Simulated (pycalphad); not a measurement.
Computed with pycalphad from the COST 507 light-alloy database (1999), at 1 atm. The data set is of 1999 and partly superseded. Phase fractions are per mole of atoms.

Give the equilibrium state of Ti-61.6Al (at.%) at 887 °C.


```
T = 1160.00 K, P = 101325 Pa, N = 1 mol of atoms
G = -82713 J/mol, H = -14359 J/mol, S = 58.93 J/(mol K)  (SER reference)
chemical potentials (J/mol): Ti -93364, Al -76073
phase             fraction      x(Ti)      x(Al)
ALTI                0.6875     0.4070     0.5930
AL2TI               0.3125     0.3333     0.6667
```

Give the equilibrium state of Ti-61.6Al (at.%) at 1407 °C.


```
T = 1680.00 K, P = 101325 Pa, N = 1 mol of atoms
G = -117128 J/mol, H = 14449 J/mol, S = 78.32 J/(mol K)  (SER reference)
chemical potentials (J/mol): Ti -131203, Al -108354
phase             fraction      x(Ti)      x(Al)
ALTI                0.6123     0.4039     0.5961
LIQUID              0.3877     0.3525     0.6475
```

Database names, with the compositions (at.%) that they take in these runs: ALTI: Al 57-62 Ti 38-43; AL2TI: Al 67 Ti 33.
